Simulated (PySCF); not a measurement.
Nb(S)(Cl)2(Me) (CH₃Cl₂NbS), SMILES [Cl][Nb](=[S])([Cl])[CH3], multiplicity 1.

Coordinates come from a B3LYP-D3(BJ)/def2-SVP optimisation. The multiplicity is an assumed one; no other spin state was optimised. The structure was generated by enumeration; whether it is a known compound was not checked. The def2 effective core potentials stand for the cores of Nb; spin–orbit coupling is left out.

These are PBE/def2-TZVP in PySCF values and carry that method's errors.

Isolated molecule, no solvent.

| Property | Result |
|---|---|
| total energy | -1415.16909 hartree |
| point group | Cs |
| highest occupied level | -7.00 eV |
| lowest empty level | -3.93 eV |
| orbital gap | 3.06 eV |
| dipole moment | 1.85 D |
| quadrupole, principal values (traceless, Buckingham form, about the centre of nuclear charge) | -2.59, -2.30, 4.90 D·Å |
| mean static polarisability | 102.9 bohr³ (15.24 Å³) |
| polarisability, principal values | 94.3, 101.6, 112.7 bohr³ |
